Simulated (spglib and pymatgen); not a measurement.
```cif
data_C24Cr92
_chemical_formula_sum 'Cr92 C24'
_space_group_name_H-M_alt 'Fm-3m'
_space_group_IT_number 225
_space_group_name_Hall '-F 4 2 3'
_cell_length_a 10.48670
_cell_length_b 10.48670
_cell_length_c 10.48670
_cell_angle_alpha 90.000
_cell_angle_beta 90.000
_cell_angle_gamma 90.000
loop_
_atom_site_label
_atom_site_type_symbol
_atom_site_symmetry_multiplicity
_atom_site_Wyckoff_symbol
_atom_site_fract_x
_atom_site_fract_y
_atom_site_fract_z
_atom_site_occupancy
Cr1 Cr 32 f 0.11921 0.11921 0.11921 1
Cr2 Cr 48 i 0.17030 0.17030 0.50000 1
Cr3 Cr 8 c 0.25000 0.25000 0.25000 1
Cr4 Cr 4 b 0.50000 0.50000 0.50000 1
C1 C 24 e 0.00000 0.00000 0.22223 1
```

Problem. Compute the powder pattern for neutron radiation (λ = 1.5401 Å).

Solution. Simulated powder pattern, neutron, λ = 1.5401 Å (kinematic, ideal powder, no thermal factors, coherent scattering alone; the 30 strongest lines at most, above 1 %, up to 2θ = 90°):

```csv
2θ (°),I/Imax (%),hkl
14.61,3.0,(111)
16.89,10,(200)
23.97,12,(220)
28.19,2.7,(311)
29.47,29,(222)
34.16,9.2,(400)
37.34,3.2,(331)
38.34,1.9,(420)
42.17,2.5,(422)
44.86,100,(333)+(511)
49.09,86,(440)
51.50,48,(531)
52.28,37,(600)+(442)
57.57,5.8,(533)
58.30,70,(622)
61.16,4.4,(444)
63.26,16,(551)+(711)
63.95,13,(640)
66.67,3.5,(642)
68.67,18,(731)+(553)
71.95,24,(800)
73.89,18,(733)
74.53,3.3,(820)+(644)
77.08,34,(660)+(822)
78.98,21,(751)+(555)
79.61,20,(662)
83.98,31,(911)+(753)
84.60,1.8,(842)
87.08,1.5,(664)
88.93,1.9,(931)
```

Coordinates from mp-723 of the Materials Project (computed, not measured). Worked out with spglib and pymatgen to 0.01 Å.
